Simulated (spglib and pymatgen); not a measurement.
Space group Pnma (No. 62); a = 7.801 Å, b = 3.751 Å, c = 12.919 Å, α = β = γ = 90.00°

| atom | site | symmetry | x | y | z |
|---|---|---|---|---|---|
| Sm | 4c | .m. | 0.0858 | 0.2500 | 0.1729 |
| Cr | 4c | .m. | 0.1626 | 0.7500 | 0.4493 |
| S | 4c | .m. | 0.4902 | 0.2500 | 0.1078 |
| S | 4c | .m. | 0.1585 | 0.7500 | 0.0084 |
| S | 4c | .m. | 0.1939 | 0.2500 | 0.7870 |

Problem. List the spots of the zero-order Laue zone for the beam along [101].

Solution. one of each Friedel pair, out to 0.70 1/Å (kinematic intensities, thin crystal, no double diffraction; above 0.5 % of the strongest):

```
hkl      g (1/Å)  d (Å)  I (%)
-------  -------  -----  -----
1 0 -1     0.150  6.678    0.9
2 0 -2     0.299  3.339    1.9
1 1 -1     0.306  3.270    5.2
1 -1 -1    0.306  3.270    5.2
2 1 -2     0.401  2.494     50
2 -1 -2    0.401  2.494     50
3 0 -3     0.449  2.226    2.2
3 1 -3     0.522  1.914     12
3 -1 -3    0.522  1.914     12
020        0.533  1.875    100
4 0 -4     0.599  1.670    2.2
2 2 -2     0.612  1.635    0.7
2 -2 -2    0.612  1.635    0.7
3 2 -3     0.697  1.434    0.9
3 -2 -3    0.697  1.434    0.9
```

Structure: Materials Project mp-15932, relaxed with DFT. Analysis: spglib and pymatgen, 0.01 Å.
